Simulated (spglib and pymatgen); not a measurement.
Space group P2₁/c (No. 14); a = 6.5060 Å, b = 10.3374 Å, c = 12.7959 Å, α = γ = 90.00°, β = 110.66°

| atom | site | symmetry | x | y | z |
|---|---|---|---|---|---|
| Cs | 4e | 1 | 0.7150 | 0.2289 | 0.1084 |
| Cs | 4e | 1 | 0.2785 | 0.9983 | 0.1346 |
| Na | 4e | 1 | 0.3880 | 0.2441 | 0.3012 |
| Na | 4e | 1 | 0.0871 | 0.4740 | 0.2060 |
| Na | 4e | 1 | 0.3602 | 0.5084 | 0.0684 |
| Tl | 4e | 1 | 0.0993 | 0.2193 | 0.4366 |
| O | 4e | 1 | 0.2227 | 0.3094 | 0.1190 |
| O | 4e | 1 | 0.2227 | 0.4022 | 0.3918 |
| O | 4e | 1 | 0.2491 | 0.6776 | 0.1561 |
| O | 4e | 1 | 0.2669 | 0.0588 | 0.3768 |

Question: Expand the sites to the full conventional cell.

Answer: 40 atoms, in fractional coordinates:

```tsv
atom	x	y	z
Cs	0.2850	0.7289	0.3916
Cs	0.2850	0.7711	0.8916
Cs	0.7150	0.2289	0.1084
Cs	0.7150	0.2711	0.6084
Cs	0.2785	0.5017	0.6346
Cs	0.2785	0.9983	0.1346
Cs	0.7215	0.0017	0.8654
Cs	0.7215	0.4983	0.3654
Na	0.3880	0.2441	0.3012
Na	0.3880	0.2559	0.8012
Na	0.6120	0.7441	0.1988
Na	0.6120	0.7559	0.6988
Na	0.0871	0.0260	0.7060
Na	0.0871	0.4740	0.2060
Na	0.9129	0.5260	0.7940
Na	0.9129	0.9740	0.2940
Na	0.3602	0.5084	0.0684
Na	0.3602	0.9916	0.5684
Na	0.6398	0.0084	0.4316
Na	0.6398	0.4916	0.9316
Tl	0.0993	0.2193	0.4366
Tl	0.0993	0.2807	0.9366
Tl	0.9007	0.7193	0.0634
Tl	0.9007	0.7807	0.5634
O	0.2227	0.1906	0.6190
O	0.2227	0.3094	0.1190
O	0.7773	0.6906	0.8810
O	0.7773	0.8094	0.3810
O	0.2227	0.0978	0.8918
O	0.2227	0.4022	0.3918
O	0.7773	0.5978	0.6082
O	0.7773	0.9022	0.1082
O	0.2491	0.6776	0.1561
O	0.2491	0.8224	0.6561
O	0.7509	0.1776	0.3439
O	0.7509	0.3224	0.8439
O	0.2669	0.0588	0.3768
O	0.2669	0.4412	0.8768
O	0.7331	0.5588	0.1232
O	0.7331	0.9412	0.6232
```

The structure is the DFT-relaxed one (GGA, GGA+U or r2SCAN) of Materials Project entry mp-562541. (spglib and pymatgen; tolerance 0.01 Å.)
